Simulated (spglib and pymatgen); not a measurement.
The cell below is in an arbitrary setting: basis, origin, orientation and order of atoms are not standard.

```
CeMgSn
1.0
    7.90528     0.00000    -8.96181
    7.90528     4.67294     8.96181
    7.90528     0.00000     0.00000
Ce Mg Sn
4 4 4
Direct
  0.97979   0.06093   0.12422
  0.12163   0.06093   0.48238
  0.12163   0.56093   0.51338
  0.97979   0.56093   0.15522
  0.73466   0.56093   0.03856
  0.73466   0.06093   0.73114
  0.36676   0.56093   0.90646
  0.36676   0.06093   0.59904
  0.41699   0.06093   0.92446
  0.41699   0.56093   0.48058
  0.68443   0.06093   0.15702
  0.68443   0.56093   0.71314
```

Question: What is the symmetry of this crystal? Give space group, standard cell and sites.

Answer: Orthorhombic, point group mmm, Pearson symbol oP12; the primitive cell holds 12 atoms. Sites, in one of the equivalent choices of origin:

Space group Pnma (No. 62); a = 7.905 Å, b = 4.673 Å, c = 8.962 Å, α = β = γ = 90.00°

```
atom  site  symmetry       x       y       z
----  ----  --------  ------  ------  ------
Ce      4c       .m.  0.4845  0.2500  0.1791
Mg      4c       .m.  0.1537  0.7500  0.0660
Sn      4c       .m.  0.2219  0.2500  0.8837
```

The structure is the DFT-relaxed one (GGA, GGA+U or r2SCAN) of Materials Project entry mp-1095568. Worked out with spglib and pymatgen to 0.01 Å.
